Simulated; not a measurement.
**MoSeS (layered bulk) (P6_3mc): a band-gap study from PBE to G0W0 at the band limit**

Wanted: the gap of MoSeS (layered bulk) (P6_3mc) by functionals, hybrids and G0W0, carried to the basis limit, with what remains uncertain.

Method: density functionals, hybrids, G0W0, plane waves, PAW.

The structure was built from a prototype and need not be the compound's stable phase.

## Step 1: Set-up

It takes space group P6_3mc (No. 186, hexagonal). Conventional cell: a = 3.252 Å, b = 3.252 Å, c = 12.780 Å, α = 90.00°, β = 90.00°, γ = 120.00°. Nearest to Mo lie 3 Se at 2.48 Å and 3 S at 2.48 Å. Nearest to S lie 3 Mo at 2.48 Å. Nearest to Se lie 3 Mo at 2.48 Å. Farther neighbours and most contacts between anions are not listed.

Structure file:

```cif
data_structure
_symmetry_space_group_name_H-M 'P6_3mc'
_symmetry_Int_Tables_number 186
_cell_length_a 3.2525
_cell_length_b 3.2525
_cell_length_c 12.7800
_cell_angle_alpha 90.000
_cell_angle_beta 90.000
_cell_angle_gamma 120.000
_cell_volume 117.08
loop_
_atom_site_label
_atom_site_type_symbol
_atom_site_symmetry_multiplicity
_atom_site_Wyckoff_symbol
_atom_site_fract_x
_atom_site_fract_y
_atom_site_fract_z
_atom_site_occupancy
Mo1 Mo 2 b 0.33333 0.66667 0.25000 1
S1 S 2 b 0.66667 0.33333 0.37676 1
Se1 Se 2 b 0.66667 0.33333 0.12324 1
```

The start is a generated structure, not a measured one.

## Step 2: Relaxing the structure

Gaps follow bond lengths, so the structure is brought to rest first.

This step: DFT, PBE-D3(BJ), plane waves, PAW; PAW set soft_1.

Contents of input.yaml:

```yaml
crystal:
  lattice:
    - [3.2525, 0.0, 0.0]
    - [-1.62625, 2.8167476258, 0.0]
    - [0.0, 0.0, 12.7800000008]
  atoms:
    - { symbol: Mo, position: [0.3333333333, 0.6666666667, 0.25] }
    - { symbol: S, position: [0.6666666667, 0.3333333333, 0.3767605634] }
    - { symbol: Se, position: [0.6666666667, 0.3333333333, 0.1232394366] }
    - { symbol: Mo, position: [0.6666666667, 0.3333333333, 0.75] }
    - { symbol: S, position: [0.3333333333, 0.6666666667, 0.8767605634] }
    - { symbol: Se, position: [0.3333333333, 0.6666666667, 0.6232394366] }
kpoints:
  mp_grid: { grid: [9, 9, 2] }
hamiltonian:
  xc: pbe
  dispersion: d3bj
  pseudopotentials: { kind: paw, paw: { folder: soft_1 } }
scf:
  occupations: { method: fermi_dirac, width: 0.02 }
relax:
  f_tol: 0.01
  max_steps: 100
  cell: {}
```

Launch:

```
$ dft run input.yaml --threads 3 --pin off --max-ram 92160MiB --backend cuda --events-out ev --progress --plain --runs-dir out --devices 1 --max-vram 13GiB
```

Numbers of over 12 decimals in the logs are rounded to 6 here.

Log:

```text
GPUs: using 1 of 1 available (devices: 1).
Engine: dft, x86_64-unknown-linux-gnu
Pseudopotentials: kind: paw
Pseudopotential: Mo, paw, valence charge 14, recommended cutoff 420 eV (normal), soft_1/Mo.paw
Pseudopotential: S, paw, valence charge 6, recommended cutoff 420 eV (normal), soft_1/S.paw
Pseudopotential: Se, paw, valence charge 16, recommended cutoff 420 eV (normal), soft_1/Se.paw
Functional definition: PBE
  parameter kappa = 0.804
  parameter beta = 0.066725
  exchange = pbe_x(kappa = kappa, mu = beta*pi^2/3)
  correlation = pbe_c(beta = beta)
device memory: the entry about to start is reckoned to put 1.7 GiB on a device that reports 18.3 GiB free (of which the cap on the GPU budget leaves the run 13.0 GiB)
GPU FFT provider: cuFFT
GPU libraries: cuBLAS 13.8.2, cuFFT 12.4.0, cuSOLVER 12.3.4
Crystal: 6 atoms, lattice volume = 117.084 Å³
Basis set: ecut = 420 eV, 2323 PW (Γ), exchange–correlation on 48×48×180 points (8 copies of the dense FFT grid, shifted against one another)
Bands: 44, of which v1, the nominal top of the filled ones, is band 36 counted from 1 (35 counted from 0)
Symmetry: 12 space group operations
Space group: P63mc (ITA 186), of the structure as read, at distance tolerance 4.9e-5 Å
k-points: 24 of 162
Non-local potential: Mo, projectors of the file, l = 0: 3, l = 1: 2, l = 2: 2, l = 3: 1
Non-local potential: S, projectors of the file, l = 0: 2, l = 1: 2, l = 2: 1
Non-local potential: Se, projectors of the file, l = 0: 2, l = 1: 2, l = 2: 3, l = 3: 1
PAW form: soft (Blöchl's): semilocal exchange-correlation on the pseudo side does not see the compensation charge
PAW one-centre angular grid: Mo, 590 points (default); XC on 64 Gauss nodes
PAW one-centre angular grid: S, 110 points (default); XC on 64 Gauss nodes
PAW one-centre angular grid: Se, 590 points (default); XC on 64 Gauss nodes
Initial density: superposition of atomic densities (chi_scale 0.1, normalization cell, long waves kept (reshape's long-wave potential 0.08 eV rms))
Initial wavefunctions: pseudopotential atomic-orbital guess
GPU buffer pool allocated for 51840 grid points (all kernels)
GPU transforms: local potential and band sums: pruned to the plane-wave sphere, on 24×24×90
Functional: x = pbe(κ = 0.804, μ = 0.219515), c = pbe(β = 0.066725)
SCF iter   1: F=—  HF=-22662.818393 eV  |F-HF|=—  |Δ(HF+E_count)|=         —  Δρ=4.91e-2  dr2=4.66e0  ethr=3.10e-3  ⟨swp⟩=9.0  Hψ=4586  notcnv=0
preconditioner: auto → Resta (q_TF=auto, 2.516 Å⁻¹)  ε∞=7.5  [insulator: Δε(μ)=0.769 eV  Ē_g=8.086 eV  σ=0.020 eV  W_gap=1.00  n_scr=40 (ndim 8)  ℏωp=20.6 eV  f_vac=0.014  D(μ)=0.00/eV (n_scr^D=0)  ε∞_Penn≈7.5]
[...]
basis re-selected at this cell: Δ(F+E_penalty+E_count) = +1.053e-3 eV, ΔP = +0.001 GPa vs the last step (what re-selecting the basis moved, of the pressure what is left beyond the Pulay correction that the steps carried, after the strain that the cell walked since its last selection, with what the two solves' SCF thresholds leave and, on support functions, any second-order correction that the steps lacked; it is no m [...]
SCF converged after 7 iterations
Free energy (F): -22661.705174 eV
Harris-Foulkes:  -22661.705174 eV  (|F-HF|=7.28e-12)
Internal energy: -22661.705174 eV  (E = F + TS)
E sigma→0 (E₀):  -22661.705174 eV
Fermi energy:    12.518900 eV
--- Per-component energies (eV) ---
  E_band       = -959.846595
  E_kinetic    = 1280.898711
  E_local      = -8706.041088  (includes V_loc(G=0)·N_el)
  E_nonlocal   = -343.074942
  E_hartree    = 4155.574053
  E_xc         = -702.714633
  E_vxc        = -788.759343  (∫ρ·V_xc dr)
  E_paw        = -11900.411637  (= ΣΔE_a)
  E_vpaw       = -714.017340  (= ΣTr[D̂ρ^β])
  E_aug_tail   = -0.000637  (compensation charges beyond the density's cutoff)
  E_ewald      = -6443.170308
  E_disp       = -2.764691  (pairwise vdW)
  E_smearing   = -0.000000  (= −TS)
  E_closure    = 0.000000  (closes the sum)
  Σ components = -22661.705174   (vs F -22661.705174, Δ=0.00e0)
--- Forces (eV/Å), atoms counted from 1 ---
  atom   1  Mo     0.00000000     0.00000000     0.00079195
  atom   2  S     -0.00000000    -0.00000000     0.00004794
  atom   3  Se    -0.00000000    -0.00000000    -0.00084035
  atom   4  Mo    -0.00000000    -0.00000000     0.00079195
  atom   5  S      0.00000000     0.00000000     0.00004794
  atom   6  Se     0.00000000     0.00000000    -0.00084035
  max |Σ_I F_I| component: 9.06e-7 eV/Å
--- Stress (GPa, compression-positive) ---
        0.005568      -0.000000      -0.000000
       -0.000000       0.005568      -0.000000
       -0.000000      -0.000000       0.006025
  P = ⅓ Tr σ = 0.0057 GPa (0.057 kbar)
--- Band table (eV; the first three rows and the last of 24) ---
  k-point 0: bands = [... 32 lower, 10.4195, 10.6528, 11.4500, 12.1491, 14.3586, 14.3586, 14.3694, 14.3694, ... 4 higher]
  k-point 1: bands = [... 32 lower, 10.3901, 10.3901, 11.9534, 11.9534, 14.3592, 14.3592, 14.3592, 14.3592, ... 4 higher]
  k-point 2: bands = [... 32 lower, 10.3609, 10.7639, 11.4779, 11.7851, 14.0886, 14.1638, 14.2678, 14.2825, ... 4 higher]
  k-point 23: bands = [... 32 lower, 9.3237, 9.3237, 11.4973, 11.4973, 13.2146, 13.2146, 14.2441, 14.2441, ... 4 higher]
--- Relaxed structure (6 steps of the walk, 6 accepted, 1 SCFs on fresh bases) ---
  F+E_penalty+E_count = -22661.70517374 eV   max|allowed force component| = 8.402e-4 eV/Å   (the final SCF, on the basis selected at the relaxed cell)
  cell:  # Å, volume = 110.5770 Å³
    - [3.211708, 1.509600811867133e-18, 0]
    - [-1.605854, 2.781421, 0]
    - [0, 0, 12.378324]
  atoms:
    - { symbol: Mo, position: [0.333333, 0.666667, 0.254900] }
    - { symbol: S, position: [0.666667, 0.333333, 0.378474] }
    - { symbol: Se, position: [0.666667, 0.333333, 0.116626] }
    - { symbol: Mo, position: [0.666667, 0.333333, 0.754900] }
    - { symbol: S, position: [0.333333, 0.666667, 0.878474] }
    - { symbol: Se, position: [0.333333, 0.666667, 0.616626] }
```

It took 17 s on 1 × NVIDIA H100 80GB HBM3 (shared by 6 runs) with 3 threads of AMD EPYC 7R13 (Zen 3), shared host; peak memory 0.99 GiB.

The steps of the relaxation:

```
step  energy less that of the first step (eV)  largest force component (eV/Å)  pressure (GPa)  volume (Å³)
   1                                   0.0000                          2.4431           -2.70       117.08
   2                                  -0.1387                          0.8548            2.65       104.52
   3                                  -0.2602                          0.3983           -0.82       112.40
   4                                  -0.2760                          0.0319           -0.11       110.57
   5                                  -0.2763                          0.0120            0.07       110.60
   6                                  -0.2763                          0.0007            0.01       110.58
  7*                                  -0.2752                          0.0008            0.01       110.58
```

Relaxation steps marked * repeat the geometry before them on a plane-wave basis chosen anew for their cell, so energy and pressure can jump there.

The run keeps the 12 symmetry operations that it works with, so distortions that break them were not tested.

```
conventional cell, symmetrised  before   after  change
                         a (Å)   3.252   3.212  -1.3 %
                         b (Å)   3.252   3.212  -1.3 %
                         c (Å)  12.780  12.378  -3.1 %
              volume (Å³/atom)   19.51   18.43  -5.6 %
```

The atoms that moved most (Å, as changes of fractional coordinates times the final cell):

```
atom     dx     dy      dz  length
 Se3  0.000  0.000  -0.082   0.082
 Se6  0.000  0.000  -0.082   0.082
 Mo1  0.000  0.000   0.061   0.061
 Mo4  0.000  0.000   0.061   0.061
  S2  0.000  0.000   0.021   0.021
  S5  0.000  0.000   0.021   0.021
```

The relaxed structure:

```xyz
6
Lattice="3.2117 0.0000 0.0000 -1.6059 2.7814 0.0000 0.0000 0.0000 12.3783" Properties=species:S:1:pos:R:3 pbc="T T T"
Mo    0.0000    1.8543    3.1552
S     1.6059    0.9271    4.6849
Se    1.6059    0.9271    1.4436
Mo    1.6059    0.9271    9.3444
S     0.0000    1.8543   10.8740
Se    0.0000    1.8543    7.6328
```

## Step 3: PBE bands

Levels along a band path, at the cheap level, show where the edges lie and whether the meshes to come will hold them.

This step: DFT, PBE, plane waves, PAW; PAW set soft_1.

Contents of input.yaml:

```yaml
crystal:
  lattice:
    - [3.2117081741, 0.0, 0.0]
    - [-1.605854087, 2.7814208683, 0.0]
    - [0.0, 0.0, 12.3783241686]
  atoms:
    - { symbol: Mo, position: [0.3333333333, 0.6666666667, 0.254899599] }
    - { symbol: S, position: [0.6666666667, 0.3333333333, 0.3784740593] }
    - { symbol: Se, position: [0.6666666667, 0.3333333333, 0.1166263416] }
    - { symbol: Mo, position: [0.6666666667, 0.3333333333, 0.754899599] }
    - { symbol: S, position: [0.3333333333, 0.6666666667, 0.8784740593] }
    - { symbol: Se, position: [0.3333333333, 0.6666666667, 0.6166263416] }
kpoints:
  mp_grid: { grid: [12, 12, 2] }
  band_path:
    path:
      - [[0.0, 0.0, 0.0], [0.5, 0.0, 0.0], [0.33333333, 0.33333333, 0.0], [0.0, 0.0, 0.0], [0.0, 0.0, 0.5], [0.5, 0.0, 0.5], [0.33333333, 0.33333333, 0.5], [0.0, 0.0, 0.5]]
      - [[0.5, 0.0, 0.5], [0.5, 0.0, 0.0]]
      - [[0.33333333, 0.33333333, 0.5], [0.33333333, 0.33333333, 0.0]]
    npoints: 10
hamiltonian:
  xc: pbe
  pseudopotentials: { kind: paw, paw: { folder: soft_1 } }
scf:
  occupations: { method: fermi_dirac, width: 0.02 }
  n_extra_bands: 6
output:
  eigenvalues: true
  forces: true
  stress: true
  write_density: true
  write_potential: true
  elf: true
  volumetric_format: npy
```

Log:

```text
[...]
GPUs: using 1 of 1 available (devices: 1).
[...]
GPU FFT provider: cuFFT
GPU libraries: cuBLAS 13.8.2, cuFFT 12.4.0, cuSOLVER 12.3.4
Crystal: 6 atoms, lattice volume = 110.577 Å³
Basis set: ecut = 420 eV, 2225 PW (Γ), exchange–correlation on 48×48×180 points (8 copies of the dense FFT grid, shifted against one another)
Bands: 42, of which v1, the nominal top of the filled ones, is band 36 counted from 1 (35 counted from 0)
Symmetry: 12 space group operations
[...]
k-points: 38 of 288
[...]
GPU buffer pool allocated for 51840 grid points (all kernels)
[...]
SCF iter   1: F=—  HF=-22660.506669 eV  |F-HF|=—  |Δ(HF+E_count)|=         —  Δρ=5.06e-2  dr2=5.49e0  ethr=3.10e-3  ⟨swp⟩=7.9  Hψ=6586  notcnv=0
[...]
SCF iter   9: F=-22658.940600 eV  HF=-22658.940600 eV  |F-HF|=1.21e-8  |Δ(HF+E_count)|=   4.27e-7  Δρ=4.93e-6  dr2=1.87e-8  ethr=1.39e-10  ⟨swp⟩=15.6  Hψ=17586  notcnv=0
SCF 1 converged in 9 iterations: F = -22658.940600 eV  dr2 = 1.87e-8
[...]
NSCF: frozen V_eff on 93 k-points
SCF converged after 9 iterations
Free energy (F): -22658.940600 eV
[...]
Internal energy: -22658.940600 eV  (E = F + TS)
E sigma→0 (E₀):  -22658.940600 eV
Fermi energy:    12.485217 eV
[...]
--- Forces (eV/Å), atoms counted from 1 ---
  atom   1  Mo     0.00000000     0.00000000    -0.00829704
  atom   2  S     -0.00000000    -0.00000000     0.00055556
  atom   3  Se     0.00000000     0.00000000     0.00767970
  atom   4  Mo    -0.00000000    -0.00000000    -0.00829704
  atom   5  S      0.00000000     0.00000000     0.00055556
  atom   6  Se    -0.00000000    -0.00000000     0.00767970
  max |Σ_I F_I| component: 1.24e-4 eV/Å
--- Stress (GPa, compression-positive) ---
        4.094635       0.000000       0.000000
       -0.000000       4.094635      -0.000000
        0.000000       0.000000       4.129511
  P = ⅓ Tr σ = 4.1063 GPa (41.063 kbar)
--- Band table (eV; the first three rows and the last of 38) ---
  k-point 0: bands = [... 32 lower, 10.4196, 10.6528, 11.4500, 12.1491, 14.3586, 14.3586, 14.3694, 14.3694, ... 2 higher]
  k-point 1: bands = [... 32 lower, 10.3901, 10.3901, 11.9534, 11.9534, 14.3592, 14.3592, 14.3592, 14.3592, ... 2 higher]
  k-point 2: bands = [... 32 lower, 10.3937, 10.7450, 11.5038, 11.9428, 14.2261, 14.2682, 14.3574, 14.3834, ... 2 higher]
  k-point 37: bands = [... 32 lower, 9.3237, 9.3237, 11.4973, 11.4973, 13.2146, 13.2146, 14.2441, 14.2441, ... 2 higher]
```

The job ended after 8.8 s (1 × NVIDIA H100 80GB HBM3 (shared by 6 runs) with 3 threads; peak memory 1 GiB).

Reading the cycles: dr2 is the Hartree energy of the density residual (eV), the measure of convergence; HF is the Harris–Foulkes estimate of the energy, which meets the free energy F at convergence.

Numbers from this step:

```yaml
pressure: 4.106 GPa
filled_bands: 36
gap: 0.7083 eV
valence_top_at: Γ
conduction_bottom_at: k = (0.167, 0.167, 0.000)
least_direct_gap: 1.592 eV
```

The gap is indirect, with the least direct gap 0.88 eV higher. The pressure of 4 GPa says that this functional would expand the cell; it is kept.

The electronic bands at the labelled points (eV, zero at the top of the highest nominally filled band):

```
    point  band 33  band 34  band 35  band 36  band 37  band 38  band 39  band 40
        Γ    -1.73    -1.50    -0.70     0.00     2.21     2.21     2.22     2.22
  halfway    -1.95    -1.69    -1.38    -1.29     1.07     1.61     1.82     1.91
        M    -1.46    -1.40    -1.26    -1.17     1.55     1.60     1.81     2.16
  halfway    -2.73    -2.26    -1.00    -0.77     1.37     1.52     2.12     2.16
        K    -2.59    -2.59    -0.74    -0.53     1.06     1.06     1.56     2.69
  halfway    -1.81    -1.67    -1.26    -1.25     0.71     1.52     1.66     1.75
        Γ    -1.73    -1.50    -0.70     0.00     2.21     2.21     2.22     2.22
  halfway    -1.74    -1.74    -0.47    -0.05     2.21     2.21     2.22     2.22
        A    -1.76    -1.76    -0.20    -0.20     2.21     2.21     2.21     2.21
  halfway    -1.99    -1.99    -1.32    -1.32     1.43     1.43     1.74     1.74
        L    -1.32    -1.32    -1.31    -1.31     1.57     1.57     2.00     2.00
  halfway    -2.57    -2.57    -0.88    -0.88     1.45     1.45     2.19     2.19
        H    -2.83    -2.83    -0.65    -0.65     1.07     1.07     2.10     2.10
  halfway    -1.79    -1.79    -1.27    -1.27     1.08     1.08     1.77     1.77
        A    -1.76    -1.76    -0.20    -0.20     2.21     2.21     2.21     2.21
jump to L    -1.32    -1.32    -1.31    -1.31     1.57     1.57     2.00     2.00
  halfway    -1.42    -1.37    -1.27    -1.22     1.55     1.59     1.87     2.12
        M    -1.46    -1.40    -1.26    -1.17     1.55     1.60     1.81     2.16
jump to H    -2.83    -2.83    -0.65    -0.65     1.07     1.07     2.10     2.10
  halfway    -2.68    -2.68    -0.72    -0.57     1.06     1.06     1.71     2.54
        K    -2.59    -2.59    -0.74    -0.53     1.06     1.06     1.56     2.69
```

Electrostatic potential energy in the ac plane at fractional y = 0.333, with atoms of S and Se and Mo within 0.2 Å of it. With pseudopotentials it is smooth inside the atoms' cores, unlike the true potential.

Ten even steps from '0' (-40 eV) to '9' (16 eV), each cell a mean:
```
99999999999999999
99999999999999999
88778889999999999
88888888887778888
88999886421111357
78999874000000015
88999875200000136
88888888765556788
87777888999999998
87777889999999999
99999999999999999
99999999999999999
99999999999999999
99999998754334678
89999986312331147
89999987522222358
88777888877667888
76656678899999988
87767788888889888
88888888766666678
89999986578998656
89999986579998656
99999998766666788
99999999999999999
```
Columns run along a (3.2 Å; values clipped at the 3rd and 97th percentile), rows up along c (12.4 Å). Atoms in or near the plane, at fractional coordinates: S at (0.67, 0.38), Se at (0.67, 0.12), Mo at (0.67, 0.75).

ELF in the ac plane at fractional y = 0.333, with atoms of S and Se and Mo within 0.2 Å of it. It is the smooth field of the valence electrons, not physical close to the nuclei.

Ten even steps from '0' (0.03) to '9' (0.88), each cell a mean:
```
12333210000000000
67887753200000124
78888875421111246
67887764322222235
24554322456776532
22232125786557874
22333223677777753
46666543233443223
77777776432112346
77888775321111246
57777653100000013
11222110001110000
10000024689998753
62001379999999998
74112589851002699
63112478974235898
21111235677777764
22343221222222211
22222222334444332
42111357777667776
75223678753124688
74212578864335788
52001368999999998
10000013567777642
```
Columns run along a (3.2 Å), rows up along c (12.4 Å). Atoms in or near the plane, at fractional coordinates: S at (0.67, 0.38), Se at (0.67, 0.12), Mo at (0.67, 0.75).

## Step 4: PBE+SOC

The many-body steps leave out spin-orbit coupling, so its effect is taken from a two-component run, with twice the bands.

This step: DFT, PBE with spin-orbit coupling, plane waves, PAW; PAW set soft_1.

Contents of input.yaml:

```yaml
crystal:
  lattice:
    - [3.2117081741, 0.0, 0.0]
    - [-1.605854087, 2.7814208683, 0.0]
    - [0.0, 0.0, 12.3783241686]
  atoms:
    - { symbol: Mo, position: [0.3333333333, 0.6666666667, 0.254899599] }
    - { symbol: S, position: [0.6666666667, 0.3333333333, 0.3784740593] }
    - { symbol: Se, position: [0.6666666667, 0.3333333333, 0.1166263416] }
    - { symbol: Mo, position: [0.6666666667, 0.3333333333, 0.754899599] }
    - { symbol: S, position: [0.3333333333, 0.6666666667, 0.8784740593] }
    - { symbol: Se, position: [0.3333333333, 0.6666666667, 0.6166263416] }
kpoints:
  mp_grid: { grid: [12, 12, 2] }
  band_path:
    path:
      - [0.0, 0.0, 0.0]
      - [0.5, 0.0, 0.0]
      - [0.33333333, 0.33333333, 0.0]
      - [0.0, 0.0, 0.5]
      - [0.5, 0.0, 0.5]
      - [0.33333333, 0.33333333, 0.5]
      - [0.1666666667, 0.1666666667, 0.0]
    npoints: 1
hamiltonian:
  xc: pbe
  pseudopotentials: { kind: paw_fr, paw: { folder: soft_1 } }
scf:
  occupations: { method: fermi_dirac, width: 0.02 }
  n_extra_bands: 12
magnetization:
  noncollinear: true
  spin_orbit: true
output:
  eigenvalues: true
  forces: true
  stress: true
```

Log:

```text
[...]
GPUs: using 1 of 1 available (devices: 1).
[...]
non-collinear run that drives no moment, with spin-orbit: no starting moment large enough to seed its density (crystal.atoms[].spin), no starting occupations that ask for one, no magnetisation constraint and no magnetic field, so the semilocal B_xc is pinned to zero
[...]
k-point 1: bands = [... 68 lower, 11.9588, 11.9588, 11.9588, 11.9588, 14.3121, 14.3121, 14.3121, 14.3121, ... 8 higher]
  k-point 2: bands = [... 68 lower, 11.4977, 11.5045, 11.9427, 11.9584, 14.1910, 14.2240, 14.2373, 14.2809, ... 8 higher]
  k-point 37: bands = [... 68 lower, 11.4183, 11.4183, 11.5821, 11.5821, 13.2070, 13.2070, 13.2205, 13.2205, ... 8 higher]
[key lines of the parts left out:]
SCF converged after 10 iterations
Magnetization: |M| = 0.0000 μB,  M = (+0.0000, +0.0000, +0.0000) μB
Free energy (F): -22661.617050 eV
Fermi energy:    12.490673 eV
P = ⅓ Tr σ = 4.1233 GPa (41.233 kbar)
```

Run time: 11 s. Hardware: 1 × NVIDIA H100 80GB HBM3 (shared by 6 runs) with 3 threads; peak memory 1.1 GiB.

This step gave:

```yaml
pressure: 4.123 GPa
gap: 0.6990 eV
valence_top_at: Γ
conduction_bottom_at: k = (0.167, 0.167, 0.000)
least_direct_gap: 1.548 eV
```

The gap stands −0.01 eV against PBE.

[end of part 1 of 2]

[Paths, hosts, dates, memory and timing lines, banners, echoed tables and standing remarks are left out of the program output.]

[Logs are printed without paths, hosts, clocks, repeated set-up lines and the standing remarks that a program may print on its own settings, such as how far it seeks lower states.]

[Runs of the session that timed out or met a known fault of the program may be left out.]

[Cells called generated may have been cut or substituted from an entry of the Crystallography Open Database or the Materials Project.]

[Hosts, paths, dates, database ids (printed as entryN), source tags and the programs' standing remarks are cut or masked in the printed files.]
